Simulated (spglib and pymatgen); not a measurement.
Space group C2/m (No. 12); a = 9.6765 Å, b = 4.2270 Å, c = 7.2425 Å, α = 90.00°, β = 98.24°, γ = 90.00°

```tsv
atom	site	symmetry	x	y	z
Eu	4i	m	0.1819	0.5000	0.2712
C	2c	2/m	0.5000	0.5000	0.5000
N	4i	m	0.1164	0.0000	0.4475
Cl	4i	m	0.3703	0.0000	0.1495
```

Q: Describe the stacking of atomic layers parallel to (110) and the surface mesh of an ideal cut.

A: Surface mesh 5.280 Å × 7.243 Å, angle 97.5°, area 37.91 Å². The stacking repeats (up to a lateral shift) every 3.867 Å. Layers (atoms within 0.1 Å grouped), per mesh:

| layer | height (Å) | atoms | gap to next (Å) |
|---|---|---|---|
| 1 | 0.00 | Cl | 0.20 |
| 2 | 0.20 | Eu | 0.78 |
| 3 | 0.98 | N | 0.45 |
| 4 | 1.43 | C | 0.45 |
| 5 | 1.88 | N | 0.78 |
| 6 | 2.66 | Eu | 0.20 |
| 7 | 2.86 | Cl | 1.00 |

The structure is the DFT-relaxed one (GGA, GGA+U or r2SCAN) of Materials Project entry mp-582618. By spglib and pymatgen, symprec 0.01 Å.
